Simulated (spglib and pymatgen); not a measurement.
## KRb₂TlF₆ structure problem

KRb2TlF6: cubic, a = 9.2807 Å, b = 9.2807 Å, c = 9.2807 Å, α = 90.00°, β = 90.00°, γ = 90.00°.

**Question.** Give the spacings of the planes (0 -2 3) and (3 1 -1) and the angle between them.

**Answer.** d(0 -2 3) = 2.574 Å, d(3 1 -1) = 2.798 Å, angle between normals 114.7°; both lie in the zone [-1 9 6].

**Question.** Give the spacings of the planes (312) and (2 -1 3) and the angle between them.

**Answer.** d(312) = 2.480 Å, d(2 -1 3) = 2.480 Å, angle between normals 38.2°; both lie in the zone [1 -1 -1].

**Question.** Compute d for (132) and (112) and their interplanar angle.

**Answer.** d(132) = 2.480 Å, d(112) = 3.789 Å, angle between normals 29.2°; both lie in the zone [2 0 -1].

The structure is the DFT-relaxed one (GGA, GGA+U or r2SCAN) of Materials Project entry mp-1113872. Worked out with spglib and pymatgen to 0.01 Å.
